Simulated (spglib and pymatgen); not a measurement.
**Ba(MnP)2: one structure**

The cell below is in an arbitrary setting: basis, origin, orientation and order of atoms are not standard.

```yaml
crystal:
  lattice:
    - [-1.89264, -1.89264, 6.59974]
    - [0.00000, 0.00000, 13.19947]
    - [-1.89264, 1.89264, 6.59974]
  atoms:
    - { symbol: Ba, position: [0.54930, 0.50091, 0.96286] }
    - { symbol: Mn, position: [0.04930, 0.75091, 0.46286] }
    - { symbol: Mn, position: [0.04930, 0.25091, 0.46286] }
    - { symbol: P, position: [0.54930, 0.15082, 0.96286] }
    - { symbol: P, position: [0.54930, 0.85100, 0.96286] }
```

### Question
Find the space group, the conventional cell and the occupied Wyckoff positions.

### Answer
Tetragonal, point group 4/mmm, Pearson symbol tI10; the primitive cell holds 5 atoms. Sites, in one of the equivalent choices of origin:

Space group I4/mmm (No. 139); a = 3.785 Å, b = 3.785 Å, c = 13.199 Å, α = 90.00°, β = 90.00°, γ = 90.00°

```csv
atom,site,symmetry,x,y,z
Ba,2a,4/mmm,0.0000,0.0000,0.0000
Mn,4d,-4m2,0.0000,0.5000,0.2500
P,4e,4mm,0.0000,0.0000,0.3501
```

Coordinates from mp-19857 of the Materials Project (computed, not measured). Worked out with spglib and pymatgen to 0.01 Å.
